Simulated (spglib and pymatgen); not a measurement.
**Mn23C6 structure problem**

The cell below is in an arbitrary setting: basis, origin, orientation and order of atoms are not standard.

```
CELL_PARAMETERS angstrom
     10.49620     5.24810     5.24810
      5.24810     0.00000     5.24810
      0.00000    -5.24810    -5.24810
ATOMIC_POSITIONS crystal
  C  0.85485 0.73910 0.41432
  C  0.85485 0.18858 0.86380
  C  0.85485 0.18858 0.41432
  C  0.30433 0.28962 0.86380
  C  0.30433 0.73910 0.86380
  C  0.30433 0.28962 0.41432
  Mn 0.24591 0.40646 0.13906
  Mn 0.96171 0.73910 0.75694
  Mn 0.19747 0.73910 0.52118
  Mn 0.32959 0.73910 0.38906
  Mn 0.72595 0.21062 0.52118
  Mn 0.43323 0.26758 0.75694
  Mn 0.57959 0.73910 0.47274
  Mn 0.24591 0.07278 0.13906
  Mn 0.24591 0.07278 0.80538
  Mn 0.57959 0.40542 0.13906
  Mn 0.91327 0.40542 0.47274
  Mn 0.82959 0.73910 0.88906
  Mn 0.19747 0.26758 0.52118
  Mn 0.57959 0.73910 0.80538
  Mn 0.57959 0.07278 0.47274
  Mn 0.57959 0.73910 0.13906
  Mn 0.96171 0.73910 0.28542
  Mn 0.91327 0.40542 0.13906
  Mn 0.91327 0.07174 0.13906
  Mn 0.96171 0.21062 0.75694
  Mn 0.19747 0.73910 0.99270
  Mn 0.57959 0.40542 0.80538
  Mn 0.57959 0.07278 0.13906
```

What is the symmetry of this crystal? Give space group, standard cell and sites.

Cubic, point group m-3m, Pearson symbol cF116; the primitive cell holds 29 atoms. Sites, in one of the equivalent choices of origin:

Space group Fm-3m (No. 225); a = b = c = 10.496 Å, α = β = γ = 90.00°

```
atom  site  symmetry       x       y       z
----  ----  --------  ------  ------  ------
Mn      4b      m-3m  0.5000  0.5000  0.5000
Mn      8c      -43m  0.2500  0.2500  0.2500
Mn     32f       .3m  0.1179  0.1179  0.1179
Mn     48i      m.m2  0.1668  0.1668  0.5000
C      24e      4m.m  0.0000  0.0000  0.2247
```

Coordinates from mp-542830 of the Materials Project (computed, not measured). (spglib and pymatgen; tolerance 0.01 Å.)
